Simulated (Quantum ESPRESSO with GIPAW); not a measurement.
**Solid-state NMR of K2LiScF6 by GIPAW**

Wanted: NMR shieldings for each site of K2LiScF6.

Program: Quantum ESPRESSO with GIPAW 8.0dev (patched build). Level of theory: DFT, PBEsol, plane-wave PAW (pslibrary 1.0.0 recipes), scalar-relativistic, GIPAW; a patched development version of the program. Results are calculated unless marked as measured.

This is a report of a sequence of runs, with most program output left out.

### 1. Set-up

It takes space group Fm-3m (No. 225, cubic). The conventional cell has a = 8.290 Å, b = 8.290 Å, c = 8.290 Å, α = 90.00°, β = 90.00°, γ = 90.00°. Nearest to Sc lie 6 F at 2.02 Å. Nearest to K lie 12 F at 2.93 Å. F has 1 Sc at 2.02 Å and 1 Li at 2.12 Å and 4 K at 2.93 Å nearest. Nearest to Li lie 6 F at 2.12 Å. Farther neighbours and most contacts between anions are not listed.

The cell is a computed entry of the Materials Project; it need not be the form that is stable at ambient conditions.

This structure had its atoms relaxed beforehand (DFT, PBEsol, plane-wave PAW (pslibrary 1.0.0 recipes), Quantum ESPRESSO with GIPAW), starting from the database entry, since shieldings follow bond lengths closely.

### 2. The SCF step

GIPAW is a response on top of the ground state, so the wavefunctions come first. Their errors pass straight into the induced current, hence the tight threshold. No empty states are asked for: the response is solved without them. The mesh has a spacing of 0.44 Å⁻¹ at most. The PAW files were made with ld1.x from the pslibrary 1.0.0 recipes, with GIPAW reconstruction switched on (the recipe of F slightly mended, as the packaged one fails to give a sound file).

scf.in reads:

```
&control
  calculation = 'scf'
  prefix = 'x'
  outdir = './tmp/'
  pseudo_dir = './'
/
&system
  ibrav = 0
  nat = 10
  ntyp = 4
  ecutwfc = 60
  ecutrho = 410
  nbnd = 37
/
&electrons
  conv_thr = 1.0d-10
  mixing_beta = 0.7
  electron_maxstep = 100
/
ATOMIC_SPECIES
  Sc 44.956 Sc.pbesol-spn-kjpaw_psl.1.0.0-gipaw.UPF
  K 39.098 K.pbesol-spn-kjpaw_psl.1.0.0-gipaw.UPF
  F 18.998 F.pbesol-n-kjpaw_psl.1.0.0-gipaw.UPF
  Li 6.940 Li.pbesol-sl-kjpaw_psl.1.0.0-gipaw.UPF
CELL_PARAMETERS angstrom
  0.00000000 4.14480400 4.14480400
  4.14480400 0.00000000 4.14480400
  4.14480400 4.14480400 0.00000000
ATOMIC_POSITIONS crystal
  Sc 0.00000000 -0.00000000 0.00000000
  K 0.75000000 0.75000000 0.75000000
  K 0.25000000 0.25000000 0.25000000
  F 0.75618428 0.24381572 0.24381572
  F 0.75618428 0.24381572 0.75618428
  F 0.24381572 0.75618428 0.24381572
  F 0.75618428 0.75618428 0.24381572
  F 0.24381572 0.75618428 0.75618428
  F 0.24381572 0.24381572 0.75618428
  Li 0.50000000 0.50000000 0.50000000
K_POINTS automatic
  3 3 3 0 0 0
```

Launch:

```
mpirun -np 4 pw.x -nk 4 -in scf.in > scf.out
```

The job ended after 24 s (4 MPI ranks of Arm Neoverse V2, shared host; peak memory 0.99 GiB).

It converged in 13 cycles to an estimated accuracy of 4e-11 Ry, on 4 irreducible k-points.

### 3. Shieldings

A uniform field breaks periodicity, so gipaw.x applies it as a wave of small q and takes the limit. It solves for the first-order states, builds the induced current and gets the field at each nucleus by Biot–Savart; the PAW spheres add what the smooth waves miss near the nuclei. pawproj makes the reconstruction use the PAW data sets' own projectors.

nmr.in reads:

```
&inputgipaw
  job = 'nmr'
  prefix = 'x'
  tmp_dir = './tmp/'
  restart_mode = 'from_scratch'
  verbosity = 'low'
  q_gipaw = 0.01
  spline_ps = .true.
  conv_threshold = 1.0d-11
  use_nmr_macroscopic_shape = .false.
  pawproj(1) = .true.
  pawproj(2) = .true.
  pawproj(3) = .true.
  pawproj(4) = .true.
/
```

Launch:

```
mpirun -np 4 gipaw.x -in nmr.in > nmr.out
```

It took 3.7 min on 4 MPI ranks; peak memory 0.71 GiB; 15 min of CPU time.

The f-sum rule is met to 0.019 of 69.5 (0.03 %). Converged shieldings require that this miss be small, but a small miss does not prove them.

From the symmetric part of each tensor, with principal values σ11 ≤ σ22 ≤ σ33: σ_iso is their mean, the span is σ33 − σ11 and the skew 3(σ_iso − σ22)/span. (gipaw.x prints an anisotropy in another convention.)

```
site  atom no.  atoms in cell  σ_iso (ppm)  span (ppm)  skew
  Sc         1              1          739           0     -
   K         2              2       1211.1         0.0     -
   F         4              6        178.5       228.5  1.00
  Li        10              1        83.37        0.00     -
```

The macroscopic shape term is switched off. For a spherical sample the valence susceptibility of this run would add about 7 ppm to every site, a rough estimate, since the susceptibility converges slowly and lacks part of the PAW terms. Differences within the crystal don't depend on it, but shieldings of different compounds can't be compared to better than a few ppm without it.

Sc, K and Li sit on cubic site symmetry, where the tensor must be isotropic. An axis of order three or more runs through F, so two principal values coincide and the skew is ±1. In this run the largest span is that of F (site symmetry 4mm), with principal values 102.4, 102.4 and 330.9 ppm.

### 4. Sites, surroundings and shifts

A shielding is counted from the bare nucleus and a shift from a reference compound, with the opposite sign. Here the reference is a mean over several measured solids, with the slope held at one.

To turn shieldings into shifts, lines fitted to measured solids are used. 7Li: δ = (87.45 − σ), zero at aqueous Li+, fitted to 8 measured values, from Li2CO3, Li2O, Li2S, Li2Si2O5, LiBr, LiCl, LiF and LiPF6, with a scatter of 0.96 ppm r.m.s., with σ taken with the shape term of a sphere (7.3 ppm here). Kinds of site that fitted badly were split off after the misses were seen, so the scatter is that of the points kept.

Covalently bonded atoms count as neighbours within 1.18 times the sum of their radii. Otherwise a cation's neighbours lie within 1.2 times its shortest bond (1.3 for large cations, each anion's radius taken off where they differ), and an anion's are the cations that count it.

```
site  atom no.  atoms in cell     surroundings     bonds (Å)  δ_iso (ppm)
  Sc         1              1             ScF6         2.021            -
   K         2              2             KF12         2.931            -
   F         4              6  bound to ScLiK4  2.02 to 2.93            -
  Li        10              1             LiF6         2.124        -3.26
```

Simulated spectrum: 19F MAS at 40 kHz, 7.05 T (282.5 MHz), lines broadened by 2 ppm; the axis counts ppm from the isotropic position of F, as −Δσ; rigid lattice, with dipolar and J couplings left out. Its lines over 1.5 % of the strongest:

```
offset (ppm)  area
       141.6  0.09
         0.0  1.00
      -141.6  0.07
      -283.1  0.02
```

Spinning sidebands lie 141.6 ppm apart.

### 5. Other settings and structures

Each row names what was changed: another mesh tests the sampling of the zone; GIPAW's default projectors test the reconstruction.

Changes of σ_iso (ppm) against the run above (PBEsol, cutoffs 60 and 410 Ry, mesh 3×3×3, 16 min). Times are CPU times of pw.x and gipaw.x together, on 4 MPI ranks of Arm Neoverse V2, shared host; on a shared host they are rough.

```
                   run  CPU time  f-sum miss     Sc     K     F     Li
            mesh 4×4×4    32 min       0.017   +0.1  +0.2  +0.2  +0.01
GIPAW's own projectors    17 min       0.019  +11.9  -0.2  -0.6  +0.01
```

The largest move is +11.9 ppm, on Sc, from GIPAW's own projectors.

### 6. A run with a fault

For contrast, the same job on a spoilt input.

Edit scf.in of step 2 so:

```diff
@@ -15,3 +15,3 @@
 &electrons
-  conv_thr = 1.0d-10
+  conv_thr = 1.0d-04
   mixing_beta = 0.7
```

Launch:

```
mpirun -np 4 pw.x -nk 4 -in scf.in > scf.out
```

This SCF reached its threshold; then the response:

nmr.in is that of step 3.

Launch:

```
mpirun -np 4 gipaw.x -in nmr.in > nmr.out
```

Wall time 3.8 min (4 MPI ranks); peak memory 0.66 GiB; 15 min of CPU time.

The run ends without an error, but the fault (a loose SCF threshold) moves σ_iso of F by -1.0 ppm (both without the shape term); the f-sum rule is missed by 0.021 electrons. Its numbers are not to be used. Errors of the ground-state wavefunctions pass into the induced current.

### 7. Outcome

```yaml
7li_shift: -3.26 ppm
19f_shielding_without_shape_term: 178.5 ppm
45sc_shielding_without_shape_term: 739 ppm
39k_shielding_without_shape_term: 1211.1 ppm
```

7Li has one site (LiF6), with isotropic shift -3.26 ppm. Going to mesh 4×4×4 changes no isotropic shielding by more than 0.22 ppm, so the main run is converged in that respect. A higher cutoff was not carried through on these files. Semilocal functionals place the empty 3d states of Sc too low, which is known to deshield neighbouring F too much. This build of gipaw.x prints that it is not audited and that its numbers are no references by themselves. It also reports spline_ps as false although the input sets it; why was not traced.

[Logs are printed without paths, hosts, clocks, repeated set-up lines and the standing remarks that a program may print on its own settings, such as how far it seeks lower states.]

[Hosts, paths, dates, database ids (printed as entryN), source tags and the programs' standing remarks are cut or masked in the printed files.]

[Where no reference line passes its bar on scatter, no shift is given, so a measured shift of this compound may stand uncompared.]
